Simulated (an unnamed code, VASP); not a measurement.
## Cross-check of PbSe2 between VASP and the unnamed code

Wanted: the spread between two codes on one cell, functional and k mesh. The cell is taken from a series of runs on this material, whose earlier steps may have relaxed, scaled, displaced or heated it; both programs get it as it stands.

Method: plane waves, with VASP 6.6.1 beside it; LDA, in the unnamed code.

## (1) The structure

The cell holds 3 atoms: 1 Pb and 2 Se. Its edges and angles: a = 3.774 Å, b = 3.774 Å, c = 30.460 Å, α = 90.0°, β = 90.0°, γ = 120.0°. Vacuum lies along c.

Structure file:

```xyz
3
Lattice="3.7739 0.0000 0.0000 -1.8870 3.2683 0.0000 0.0000 0.0000 30.4600" Properties=species:S:1:pos:R:3
Pb    0.0000    2.1789   10.0000
Se    1.8870    1.0894   11.8033
Se    1.8870    1.0894    8.1967
```

## (2) VASP: zone-centre phonons, LDA, pair 1

Second derivatives magnify differences that forces hide, and they need a tight electronic threshold.

Lines of VASP's logs that name or quote its potential files are left out.

The input, INCAR:

```
SYSTEM = PbSe2
PREC = Accurate
ENCUT = 500
EDIFF = 1E-08
NELM = 120
ISMEAR = 1
SIGMA = 0.15
LREAL = .FALSE.
ALGO = Normal
GGA = PW92
NBANDS = 19
LORBIT = 11
LWAVE = .FALSE.
LCHARG = .FALSE.
ISIF = 2
IBRION = 8
LASPH = .TRUE.
GGA_COMPAT = .FALSE.
NELMDL = -8
KPAR = 2
```

The input, POSCAR:

```
PbSe2
1.0
    3.7739076425      0.0000000000      0.0000000000
   -1.8869538212      3.2682998899      0.0000000000
    0.0000000000      0.0000000000     30.4600000000
Pb Se
1 2
Direct
    0.3333333333      0.6666666667      0.3282994091
    0.6666666666      0.3333333334      0.3875029088
    0.6666666666      0.3333333334      0.2690959093
```

The input, KPOINTS:

```
Automatic mesh
0
Gamma
12 12 1
0 0 0
```

Potentials, in the order of the species: Pb_d and Se (LDA family, release 64).

On the command line:

```sh
mpirun -np 2 vasp_std
```

Numbers of over 12 decimals in the logs are rounded to 6 here.

What it wrote:

```text
[banner, memory and clock lines left out]
running    2 mpi-ranks, on    1 nodes
 distrk:  each k-point on    1 cores,    2 groups
 distr:  one band on    1 cores,    1 groups

 POSCAR found type information on POSCAR PbSe
 POSCAR found :  2 types and       3 ions
|                                                                             |
|               ----> ADVICE to this user running VASP <----                  |
|                                                                             |
|     You enforced a specific xc type in the INCAR file but a different       |
|     [... a line on the potential file left out ...]
|     I HOPE YOU KNOW WHAT YOU ARE DOING!                                     |
|                                                                             |

 LDA part: xc-table for (Slater(with rela. corr.)+PW92), standard interpolation
 POSCAR, INCAR and KPOINTS ok, starting setup
 FFT: planning ... GRIDC
 FFT: planning ... GRID_SOFT
 FFT: planning ... GRID
 WAVECAR not read
 entering main loop
       N       E                     dE             d eps       ncg     rms          rms(c)
DAV:   1     0.214768378804E+03    0.21477E+03   -0.93976E+03   810   0.957E+02
DAV:   2     0.123773027810E+02   -0.20239E+03   -0.19865E+03   982   0.254E+02
DAV:   3    -0.112749012780E+02   -0.23652E+02   -0.23421E+02   918   0.999E+01
DAV:   4    -0.120566905970E+02   -0.78179E+00   -0.77922E+00   981   0.259E+01
DAV:   5    -0.120755655286E+02   -0.18875E-01   -0.18874E-01  1046   0.383E+00
DAV:   6    -0.120759150510E+02   -0.34952E-03   -0.34952E-03   991   0.432E-01
DAV:   7    -0.120759288228E+02   -0.13772E-04   -0.13772E-04  1119   0.684E-02
DAV:   8    -0.120759289079E+02   -0.85089E-07   -0.84582E-07   987   0.500E-03    0.381E+00
DAV:   9    -0.118130351829E+02    0.26289E+00   -0.58879E-01  1038   0.925E+00    0.235E+00
DAV:  10    -0.117849021975E+02    0.28133E-01   -0.16291E-01   885   0.267E+00    0.493E-01
DAV:  11    -0.117828832623E+02    0.20189E-02   -0.14709E-02   988   0.127E+00    0.194E-01
DAV:  12    -0.117827823812E+02    0.10088E-03   -0.13328E-03   779   0.241E-01    0.659E-02
DAV:  13    -0.117827833004E+02   -0.91917E-06   -0.19369E-04  1061   0.118E-01    0.339E-02
DAV:  14    -0.117828117889E+02   -0.28488E-04   -0.49247E-05   863   0.493E-02    0.120E-02
[...]
DAV:  22    -0.117828697840E+02   -0.12089E-05   -0.13820E-08   712   0.451E-04    0.163E-04
DAV:  23    -0.117828703450E+02   -0.56102E-06   -0.85004E-09   773   0.540E-04    0.180E-04
DAV:  24    -0.117828706210E+02   -0.27603E-06   -0.17414E-09   738   0.203E-04    0.659E-05
DAV:  25    -0.117828707174E+02   -0.96374E-07    0.68094E-10   776   0.115E-04    0.865E-05
DAV:  26    -0.117828708302E+02   -0.11284E-06    0.13430E-10   676   0.105E-04    0.483E-05
DAV:  27    -0.117828708457E+02   -0.15439E-07    0.13863E-09   717   0.390E-05    0.440E-05
DAV:  28    -0.117828708667E+02   -0.21014E-07    0.12292E-09   651   0.430E-05    0.369E-06
DAV:  29    -0.117828708678E+02   -0.10837E-08    0.14242E-09   604   0.163E-05
   1 F= -.11782871E+02 E0= -.11785358E+02  d E =0.746007E-02
 Linear response reoptimize wavefunctions to high precision
DAV:   1    -0.117828708695E+02   -0.16853E-08    0.14436E-09   696   0.109E-05
DAV:   2    -0.117828708694E+02    0.34561E-10    0.14427E-09   534   0.463E-06
DAV:   3    -0.117828708694E+02   -0.36380E-11    0.14360E-09   445   0.244E-06
 Linear response DOF=           4
 Linear response progress:
  Degree of freedom:   1/  4
       N       E                     dE             d eps       ncg     rms          rms(c)
RMM:   1    -0.323878274236E+00   -0.32388E+00   -0.10293E-01  3894   0.547E+00
RMM:   2    -0.326101552857E+00   -0.22233E-02   -0.16306E-02  4307   0.115E+00    0.484E-02
RMM:   3    -0.326196263683E+00   -0.94711E-04   -0.19165E-03  4868   0.326E-01    0.273E-02
RMM:   4    -0.325899988676E+00    0.29628E-03   -0.19709E-04  4804   0.118E-01    0.714E-03
RMM:   5    -0.325873029230E+00    0.26959E-04   -0.27596E-05  5054   0.396E-02    0.297E-03
RMM:   6    -0.325876675451E+00   -0.36462E-05   -0.61183E-06  4992   0.192E-02    0.987E-04
RMM:   7    -0.325886771942E+00   -0.10096E-04   -0.81639E-07  5052   0.701E-03    0.380E-04
RMM:   8    -0.325886994545E+00   -0.22260E-06   -0.30279E-07  5020   0.340E-03    0.492E-05
RMM:   9    -0.325887071144E+00   -0.76599E-07   -0.75373E-08  5253   0.161E-03    0.269E-05
RMM:  10    -0.325887525794E+00   -0.45465E-06   -0.31598E-08  5307   0.808E-04    0.106E-05
RMM:  11    -0.325887440456E+00    0.85338E-07   -0.42151E-08  5392   0.443E-04    0.412E-06
RMM:  12    -0.325887466597E+00   -0.26141E-07   -0.41965E-08  5360   0.235E-04    0.225E-06
RMM:  13    -0.325887473284E+00   -0.66872E-08   -0.31687E-08  5335   0.127E-04    0.123E-06
 first order change of Fermi-energy   0.22159E-04
 force on displaced ion       1 direction 1 :  -4.101   0.000   0.000
 Linear response progress:
  Degree of freedom:   2/  4
       N       E                     dE             d eps       ncg     rms          rms(c)
RMM:   1    -0.375736658498E+00   -0.37574E+00   -0.93542E-02  1030   0.545E+00
RMM:   2    -0.376768093963E+00   -0.10314E-02   -0.18054E-02  1122   0.114E+00    0.100E-01
RMM:   3    -0.376504013180E+00    0.26408E-03   -0.18317E-03  1226   0.344E-01    0.583E-02
RMM:   4    -0.376192788704E+00    0.31122E-03   -0.41581E-04  1229   0.136E-01    0.378E-02
RMM:   5    -0.376081066006E+00    0.11172E-03   -0.11713E-04  1303   0.515E-02    0.120E-02
RMM:   6    -0.376074693880E+00    0.63721E-05   -0.37303E-05  1298   0.205E-02    0.525E-03
RMM:   7    -0.376112078150E+00   -0.37384E-04   -0.15029E-05  1264   0.141E-02    0.102E-03
RMM:   8    -0.376116332696E+00   -0.42545E-05   -0.25458E-06  1324   0.605E-03    0.867E-04
RMM:   9    -0.376115324861E+00    0.10078E-05   -0.28175E-06  1329   0.284E-03    0.333E-04
RMM:  10    -0.376116184092E+00   -0.85923E-06   -0.15736E-06  1330   0.144E-03    0.160E-04
RMM:  11    -0.376116175900E+00    0.81922E-08   -0.69660E-07  1352   0.875E-04    0.664E-05
RMM:  12    -0.376116118717E+00    0.57183E-07   -0.84244E-07  1354   0.525E-04    0.966E-05
RMM:  13    -0.376115729528E+00    0.38919E-06   -0.30582E-07  1352   0.289E-04    0.163E-05
RMM:  14    -0.376115702015E+00    0.27513E-07   -0.10882E-07  1405   0.180E-04    0.219E-05
RMM:  15    -0.376115811054E+00   -0.10904E-06   -0.95764E-08  1400   0.118E-04    0.828E-06
RMM:  16    -0.376115802286E+00    0.87680E-08   -0.38945E-08  1400   0.783E-05    0.425E-06
 first order change of Fermi-energy   0.48025E-04
 force on displaced ion       1 direction 3 :   0.000  -0.000  -6.806
 Linear response progress:
  Degree of freedom:   3/  4
       N       E                     dE             d eps       ncg     rms          rms(c)
RMM:   1    -0.779918871888E-01   -0.77992E-01    0.51083E-02  6369   0.140E+00
RMM:   2    -0.774506375786E-01    0.54125E-03   -0.12793E-03  4461   0.428E-01    0.868E-02
RMM:   3    -0.778141053598E-01   -0.36347E-03   -0.58335E-04  5130   0.168E-01    0.371E-02
RMM:   4    -0.779896248060E-01   -0.17552E-03   -0.75493E-05  4921   0.558E-02    0.110E-02
RMM:   5    -0.780460496368E-01   -0.56425E-04   -0.16735E-05  5407   0.282E-02    0.387E-03
RMM:   6    -0.780398779360E-01    0.61717E-05   -0.25375E-06  5195   0.104E-02    0.984E-04
RMM:   7    -0.780424911198E-01   -0.26132E-05   -0.29694E-07  5519   0.351E-03    0.640E-04
RMM:   8    -0.780440048481E-01   -0.15137E-05   -0.12289E-07  5329   0.126E-03    0.324E-04
RMM:   9    -0.780449242238E-01   -0.91938E-06    0.33900E-08  5057   0.641E-04    0.460E-05
RMM:  10    -0.780447080695E-01    0.21615E-06   -0.42242E-08  5656   0.280E-04    0.229E-05
RMM:  11    -0.780446772943E-01    0.30775E-07   -0.48188E-10  5242   0.122E-04    0.791E-06
RMM:  12    -0.780447074941E-01   -0.30200E-07   -0.14414E-08  5653   0.464E-05    0.365E-06
RMM:  13    -0.780447292850E-01   -0.21791E-07    0.33157E-09  4857   0.205E-05    0.871E-07
RMM:  14    -0.780447311913E-01   -0.19063E-08    0.46221E-09  4649   0.104E-05    0.352E-07
 first order change of Fermi-energy  -0.52486E-04
 force on displaced ion       2 direction 1 :  -0.536   0.002  -0.000
 Linear response progress:
  Degree of freedom:   4/  4
       N       E                     dE             d eps       ncg     rms          rms(c)
RMM:   1    -0.116944063223E+00   -0.11694E+00    0.64025E-02  1540   0.161E+00
RMM:   2    -0.115354233868E+00    0.15898E-02   -0.82988E-04  1232   0.436E-01    0.971E-02
RMM:   3    -0.115620960531E+00   -0.26673E-03   -0.75463E-04  1336   0.180E-01    0.469E-02
RMM:   4    -0.115684216987E+00   -0.63256E-04   -0.15906E-04  1316   0.701E-02    0.380E-02
RMM:   5    -0.115637118815E+00    0.47098E-04   -0.44710E-05  1324   0.394E-02    0.138E-02
RMM:   6    -0.115638094498E+00   -0.97568E-06   -0.10824E-05  1317   0.194E-02    0.364E-03
RMM:   7    -0.115629864364E+00    0.82301E-05   -0.19441E-06  1364   0.830E-03    0.155E-03
RMM:   8    -0.115627966583E+00    0.18978E-05   -0.72014E-08  1222   0.200E-03    0.535E-04
RMM:   9    -0.115630086886E+00   -0.21203E-05   -0.58173E-08  1311   0.113E-03    0.235E-04
RMM:  10    -0.115631347337E+00   -0.12605E-05   -0.80137E-08  1236   0.809E-04    0.185E-04
RMM:  11    -0.115631876057E+00   -0.52872E-06   -0.78660E-08  1341   0.622E-04    0.778E-05
RMM:  12    -0.115632424783E+00   -0.54873E-06   -0.17795E-07  1394   0.344E-04    0.464E-05
RMM:  13    -0.115632721086E+00   -0.29630E-06    0.24194E-08  1369   0.231E-04    0.201E-05
RMM:  14    -0.115632730301E+00   -0.92157E-08   -0.43952E-08  1326   0.108E-04    0.197E-05
 first order change of Fermi-energy   0.48217E+00
 force on displaced ion       2 direction 3 :   0.000  -0.000  -6.190
 Linear response finished
```

From OUTCAR (step 2):

```text
ion  position               nearest neighbor table
   1  0.333  0.667  0.328-   2 2.83   2 2.83   2 2.83   3 2.83   3 2.83   3 2.83
   2  0.667  0.333  0.388-   1 2.83   1 2.83   1 2.83
   3  0.667  0.333  0.269-   1 2.83   1 2.83   1 2.83

  LATTYP: Found a hexagonal cell.
 ALAT       =     3.7739076425
 C/A-ratio  =     8.0712097077

 Subroutine GETGRP returns: Found 12 space group operations
 (whereof  6 operations were pure point group operations)

The static configuration has the point symmetry C_3v.
 The point group associated with its full space group is D_3h.

 Found     19 irreducible k-points:

   k-points           NKPTS =     19   k-points in BZ     NKDIM =     19   number of bands    NBANDS=     19

   dimension x,y,z NGX =    28 NGY =   28 NGZ =  224
   dimension x,y,z NGXF=    56 NGYF=   56 NGZF=  448

   ENCUT  =  500.0 eV  36.75 Ry    6.06 a.u.   6.88  6.88 55.54*2*pi/ulx,y,z

   NELECT =      26.0000    total number of electrons

 k-points in reciprocal lattice and weights: Automatic mesh
   0.00000000  0.00000000  0.00000000       0.007
   0.08333333  0.00000000  0.00000000       0.042
   0.16666667  0.00000000  0.00000000       0.042
   0.25000000  0.00000000  0.00000000       0.042
   0.33333333 -0.00000000  0.00000000       0.042
   0.41666667  0.00000000  0.00000000       0.042
   0.50000000  0.00000000  0.00000000       0.021
   0.08333333  0.08333333  0.00000000       0.042
   0.16666667  0.08333333  0.00000000       0.083
[...]
0.33333333  0.25000000  0.00000000       0.083
   0.33333333  0.33333333  0.00000000       0.014

 average (electrostatic) potential at core
       1-100.9942       2 -67.7794       3 -67.7794

  Total        0.0425979      0.0425979      0.0277640      0.0000000      0.0000000      0.0000000
  in kB        0.1816583      0.1816583      0.1183996      0.0000000      0.0000000      0.0000000
  external PRESSURE =       0.1605721 kB  Pullay stress =       0.0000000 kB

  energy-cutoff  :      500.00
  volume of cell :      375.70
      direct lattice vectors                 reciprocal lattice vectors
     3.773907643  0.000000000  0.000000000     0.264977338  0.152984737  0.000000000
    -1.886953821  3.268299890  0.000000000     0.000000000  0.305969475  0.000000000
     0.000000000  0.000000000 30.460000000     0.000000000  0.000000000  0.032829941

 POSITION                                       TOTAL-FORCE (eV/Angst)
 -----------------------------------------------------------------------------------
     -0.00000      2.17887     10.00000        -0.000000      0.000000      0.000000
      1.88695      1.08943     11.80334         0.000000     -0.000000      0.012369
      1.88695      1.08943      8.19666         0.000000      0.000000     -0.012369
 -----------------------------------------------------------------------------------
    total drift:                                0.000001     -0.000000      0.000039

 Eigenvectors and eigenvalues of the dynamical matrix
 ----------------------------------------------------

   1 f  =    5.270093 THz    33.112974 2PiTHz  175.791395 cm-1    21.795345 meV
             X         Y         Z           dx          dy          dz
     -0.000000  2.178867 10.000000    -0.000000    0.000000    0.000000
      1.886954  1.089433 11.803339     0.000000   -0.000000   -0.707107
      1.886954  1.089433  8.196661     0.000000   -0.000000    0.707107

   2 f  =    4.309611 THz    27.078085 2PiTHz  143.753153 cm-1    17.823111 meV
             X         Y         Z           dx          dy          dz
     -0.000000  2.178867 10.000000    -0.000000    0.000000    0.657441
      1.886954  1.089433 11.803339     0.000000   -0.000000   -0.532809
      1.886954  1.089433  8.196661     0.000000   -0.000000   -0.532809

   3 f  =    3.339004 THz    20.979581 2PiTHz  111.377186 cm-1    13.809005 meV
             X         Y         Z           dx          dy          dz
     -0.000000  2.178867 10.000000    -0.595815   -0.280898    0.000000
      1.886954  1.089433 11.803339     0.481226    0.226875    0.000000
      1.886954  1.089433  8.196661     0.481226    0.226875    0.000000

   4 f  =    3.339004 THz    20.979581 2PiTHz  111.377186 cm-1    13.809005 meV
             X         Y         Z           dx          dy          dz
     -0.000000  2.178867 10.000000     0.280898   -0.595815    0.000000
      1.886954  1.089433 11.803339    -0.226875    0.481226   -0.000000
      1.886954  1.089433  8.196661    -0.226875    0.481226   -0.000000

   5 f/i=    0.001244 THz     0.007819 2PiTHz    0.041512 cm-1     0.005147 meV
             X         Y         Z           dx          dy          dz
     -0.000000  2.178867 10.000000    -0.000000   -0.000000   -0.753506
      1.886954  1.089433 11.803339    -0.000000   -0.000000   -0.464881
      1.886954  1.089433  8.196661    -0.000000   -0.000000   -0.464881

   6 f/i=    0.004664 THz     0.029307 2PiTHz    0.155587 cm-1     0.019290 meV
             X         Y         Z           dx          dy          dz
     -0.000000  2.178867 10.000000     0.113227   -0.743828   -0.000000
      1.886954  1.089433 11.803339     0.070094   -0.460474   -0.000000
      1.886954  1.089433  8.196661     0.070094   -0.460474   -0.000000

   7 f/i=    0.004664 THz     0.029307 2PiTHz    0.155587 cm-1     0.019290 meV
             X         Y         Z           dx          dy          dz
     -0.000000  2.178867 10.000000     0.743828    0.113227   -0.000000
      1.886954  1.089433 11.803339     0.460474    0.070094   -0.000000
      1.886954  1.089433  8.196661     0.460474    0.070094   -0.000000

   8 f/i=    1.730156 THz    10.870893 2PiTHz   57.711804 cm-1     7.155349 meV
             X         Y         Z           dx          dy          dz
     -0.000000  2.178867 10.000000    -0.000000    0.000000   -0.000000
      1.886954  1.089433 11.803339    -0.301536    0.639591    0.000000
      1.886954  1.089433  8.196661     0.301536   -0.639591   -0.000000

   9 f/i=    1.730156 THz    10.870893 2PiTHz   57.711804 cm-1     7.155349 meV
             X         Y         Z           dx          dy          dz
     -0.000000  2.178867 10.000000    -0.000000   -0.000000   -0.000000
      1.886954  1.089433 11.803339    -0.639591   -0.301536   -0.000000
      1.886954  1.089433  8.196661     0.639591    0.301536   -0.000000

 ELASTIC MODULI CONTR FROM IONIC RELAXATION (kBar)
 Direction    XX          YY          ZZ          XY          YZ          ZX
 --------------------------------------------------------------------------------
 XX         -25.5146     -8.6277    -65.0878     -0.0000     -0.0000      0.0000
 YY          -8.6277    -25.5146    -65.0878     -0.0000      0.0000      0.0000
 ZZ         -65.0878    -65.0878   -248.1624     -0.0000     -0.0000      0.0000
 XY          -0.0000     -0.0000     -0.0000     -8.4434     -0.0000     -0.0000
 YZ          -0.0000      0.0000     -0.0000     -0.0000     -0.0000      0.0000
 ZX           0.0000      0.0000      0.0000     -0.0000      0.0000      0.0000
 --------------------------------------------------------------------------------
```

(Part 1 of 2 ends here.)

[Lines on the potential files, build, host, timing and source positions are cut from VASP's logs without a mark.]

[Logs are printed without paths, hosts, clocks, repeated set-up lines and the standing remarks that a program may print on its own settings, such as how far it seeks lower states.]

[Hosts, paths, dates, database ids (printed as entryN), source tags and the programs' standing remarks are cut or masked in the printed files.]

[VASP runs that did not converge can be left out without a line of their own.]
